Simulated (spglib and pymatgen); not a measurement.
Space group Immm (No. 71); a = 4.930 Å, b = 5.513 Å, c = 9.945 Å, α = 90.00°, β = 90.00°, γ = 90.00°

| atom | site | symmetry | x | y | z |
|---|---|---|---|---|---|
| K | 4j | mm2 | 0.0000 | 0.5000 | 0.1947 |
| Au | 2a | mmm | 0.0000 | 0.0000 | 0.0000 |
| Au | 4h | m2m | 0.0000 | 0.2470 | 0.5000 |

Q: Compute the powder pattern for Co Kα radiation (λ = 1.79026 Å).

A: Simulated powder pattern, Co Kα, λ = 1.79026 Å (kinematic, ideal powder, no thermal factors, no anomalous dispersion; the 30 strongest lines at most, above 1 %, up to 2θ = 90°):

```tsv
2θ (°)	d (Å)	I/Imax (%)	hkl
20.74	4.972	100	(002)
21.40	4.821	17	(011)
23.39	4.417	16	(101)
28.20	3.675	5.1	(110)
35.26	2.955	29	(112)
36.73	2.841	12	(013)
37.98	2.751	12	(103)
42.21	2.486	23	(004)
42.59	2.465	28	(200)
43.59	2.411	7.7	(022)
45.01	2.338	81	(121)
47.82	2.208	25	(202)
48.14	2.195	4.7	(211)
51.53	2.059	5.3	(114)
54.74	1.947	34	(123)
57.48	1.862	6.9	(213)
61.51	1.750	16	(204)
62.58	1.723	5.4	(222)
65.38	1.657	7.2	(006)
66.76	1.627	3.7	(132)
67.69	1.607	2.7	(033)
71.46	1.533	25	(125)
73.20	1.501	3.6	(312)
75.79	1.457	1.9	(231)
79.67	1.397	17	(321)
81.01	1.378	4.6	(040)
81.21	1.375	8.2	(206)
83.35	1.346	3.1	(233)
84.75	1.328	5.6	(042)
87.15	1.299	10	(323)
```

The structure is the DFT-relaxed one (GGA, GGA+U or r2SCAN) of Materials Project entry mp-8700. (spglib and pymatgen; tolerance 0.01 Å.)
